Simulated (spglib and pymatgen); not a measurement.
# CsMnO₄ in Pnma

Space group Pnma (No. 62); a = 9.9547 Å, b = 5.7891 Å, c = 7.9535 Å, α = β = γ = 90.00°

```json
[
 {"atom": "Cs", "site": "4c", "symmetry": ".m.", "x": "0.1891", "y": "0.7500", "z": "0.1533"},
 {"atom": "Mn", "site": "4c", "symmetry": ".m.", "x": "0.4493", "y": "0.2500", "z": "0.2056"},
 {"atom": "O", "site": "8d", "symmetry": "1", "x": "0.4207", "y": "0.0243", "z": "0.3176"},
 {"atom": "O", "site": "4c", "symmetry": ".m.", "x": "0.3509", "y": "0.2500", "z": "0.0461"},
 {"atom": "O", "site": "4c", "symmetry": ".m.", "x": "0.1034", "y": "0.2500", "z": "0.3525"}
]
```

Problem. Expand the sites to the full conventional cell.

Solution. 24 atoms, in fractional coordinates:

| atom | x | y | z |
|---|---|---|---|
| Cs | 0.1891 | 0.7500 | 0.1533 |
| Cs | 0.3109 | 0.2500 | 0.6533 |
| Cs | 0.6891 | 0.7500 | 0.3467 |
| Cs | 0.8109 | 0.2500 | 0.8467 |
| Mn | 0.0507 | 0.7500 | 0.7056 |
| Mn | 0.4493 | 0.2500 | 0.2056 |
| Mn | 0.5507 | 0.7500 | 0.7944 |
| Mn | 0.9493 | 0.2500 | 0.2944 |
| O | 0.0793 | 0.5243 | 0.8176 |
| O | 0.0793 | 0.9757 | 0.8176 |
| O | 0.4207 | 0.0243 | 0.3176 |
| O | 0.4207 | 0.4757 | 0.3176 |
| O | 0.5793 | 0.5243 | 0.6824 |
| O | 0.5793 | 0.9757 | 0.6824 |
| O | 0.9207 | 0.0243 | 0.1824 |
| O | 0.9207 | 0.4757 | 0.1824 |
| O | 0.1491 | 0.7500 | 0.5461 |
| O | 0.3509 | 0.2500 | 0.0461 |
| O | 0.6491 | 0.7500 | 0.9539 |
| O | 0.8509 | 0.2500 | 0.4539 |
| O | 0.1034 | 0.2500 | 0.3525 |
| O | 0.3966 | 0.7500 | 0.8525 |
| O | 0.6034 | 0.2500 | 0.1475 |
| O | 0.8966 | 0.7500 | 0.6475 |

The structure is the DFT-relaxed one (GGA, GGA+U or r2SCAN) of Materials Project entry mp-18994. Worked out with spglib and pymatgen to 0.01 Å.
